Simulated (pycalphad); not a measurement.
An equivalent pycalphad script:

```python
from pycalphad import Database, equilibrium, calculate, variables as v
import numpy as np
db = Database('COST507.tdb')
comps = ['CU', 'NI', 'VA']
phases = ['FCC_A1', 'LIQUID']
eq = equilibrium(db, comps, phases, {v.X('NI'): 0.0294, v.T: np.arange(1950, 499, -40), v.P: 101325, v.N: 1}, output=['HM', 'SM'])
```

Source of the numbers: pycalphad with the COST 507 light-alloy database (1999); pressure 1 atm. These are 1990s assessments: newer ones move some temperatures and phases. Amounts are mole fractions of atoms. Diffusion is slow at the low end, where real alloys seldom reach equilibrium.

Results at three of the temperatures:

```
T = 1790.00 K, P = 101325 Pa, N = 1 mol of atoms
G = -110995 J/mol, H = 56755 J/mol, S = 93.72 J/(mol K)  (SER reference)
chemical potentials (J/mol): Cu -109944, Ni -145697
phase             fraction      x(Cu)      x(Ni)
LIQUID              1.0000     0.9706     0.0294
```

```
T = 1430.00 K, P = 101325 Pa, N = 1 mol of atoms
G = -78490 J/mol, H = 45361 J/mol, S = 86.61 J/(mol K)  (SER reference)
chemical potentials (J/mol): Cu -77765, Ni -102444
phase             fraction      x(Cu)      x(Ni)
LIQUID              1.0000     0.9706     0.0294
```

```
T = 710.00 K, P = 101325 Pa, N = 1 mol of atoms
G = -29208 J/mol, H = 10984 J/mol, S = 56.61 J/(mol K)  (SER reference)
chemical potentials (J/mol): Cu -28912, Ni -38997
phase             fraction      x(Cu)      x(Ni)
FCC_A1              1.0000     0.9706     0.0294
```

Changes of the phase set, refined by bisection:

```tsv
T (K)	phases above	phases below
1375.6	liquid	fcc + liquid
1369.5	fcc + liquid	fcc
```

FCC_A1 is fcc.
